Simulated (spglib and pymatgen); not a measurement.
## Mn₃IrN in Pm-3m

Space group Pm-3m (No. 221); a = 3.907 Å, b = 3.907 Å, c = 3.907 Å, α = 90.00°, β = 90.00°, γ = 90.00°

```json
[
 {"atom": "Mn", "site": "3c", "symmetry": "4/mm.m", "x": "0.0000", "y": "0.5000", "z": "0.5000"},
 {"atom": "Ir", "site": "1a", "symmetry": "m-3m", "x": "0.0000", "y": "0.0000", "z": "0.0000"},
 {"atom": "N", "site": "1b", "symmetry": "m-3m", "x": "0.5000", "y": "0.5000", "z": "0.5000"}
]
```

The cell is strained by -3 % along [100]; perpendicular directions and fractional coordinates are kept.

Q: What space group results, and how do the sites split?

A: Tetragonal, point group 4/mmm (order 16, from 48), Pearson symbol tP5. (No energy is implied.) Sites in one of the equivalent settings:

Space group P4/mmm (No. 123); a = 3.907 Å, b = 3.907 Å, c = 3.790 Å, α = 90.00°, β = 90.00°, γ = 90.00°

```json
[
 {"atom": "Mn", "site": "1c", "symmetry": "4/mmm", "x": "0.5000", "y": "0.5000", "z": "0.0000"},
 {"atom": "Mn", "site": "2e", "symmetry": "mmm.", "x": "0.0000", "y": "0.5000", "z": "0.5000"},
 {"atom": "Ir", "site": "1a", "symmetry": "4/mmm", "x": "0.0000", "y": "0.0000", "z": "0.0000"},
 {"atom": "N", "site": "1d", "symmetry": "4/mmm", "x": "0.5000", "y": "0.5000", "z": "0.5000"}
]
```

The structure is the DFT-relaxed one (GGA, GGA+U or r2SCAN) of Materials Project entry mp-22502. Analysis: spglib and pymatgen, 0.01 Å.
